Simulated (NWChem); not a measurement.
# CH4S2Se; SMILES CS[Se]S

```xyz
8

Se     0.7855    -0.3827    -0.1077
S     -0.9055    -1.8117     0.0202
H     -0.7393    -2.1642     1.3170
S     -0.0174     1.5142     0.6409
C     -0.9271     2.1598    -0.7868
H     -0.2669     2.2990    -1.6535
H     -1.3306     3.1353    -0.4749
H     -1.7620     1.4930    -1.0438
```
Atoms are numbered in this order, from 1.

Results from NWChem. Pople sets run with spherical d functions. All runs use the structure optimised with PBE0/def2-SVP. GIAO values for the isolated, static molecule; σ is the absolute isotropic shielding, δ = σ(reference) − σ with the isolated reference molecule computed at the same levels (13C: tetramethylsilane, 1H: tetramethylsilane). Spin-orbit effects, on the heavy nuclei and on their neighbours, are missing.

For level B3LYP/6-311G**:

σ Se1 (ppm): 845.4
σ S2 (ppm): 456.6
δ H3 (ppm): 3.74
σ S4 (ppm): 347.3
δ C5 (ppm): 27.0
δ H6 (rotor mean) (ppm): 2.33

Question: What are these values for level Hartree-Fock/6-31G*?

Answer: 
- σ Se1 (ppm): 1505.5
- σ S2 (ppm): 599.1
- δ H3 (ppm): 2.74
- σ S4 (ppm): 542.4
- δ C5 (ppm): 21.2
- δ H6 (rotor mean) (ppm): 2.21
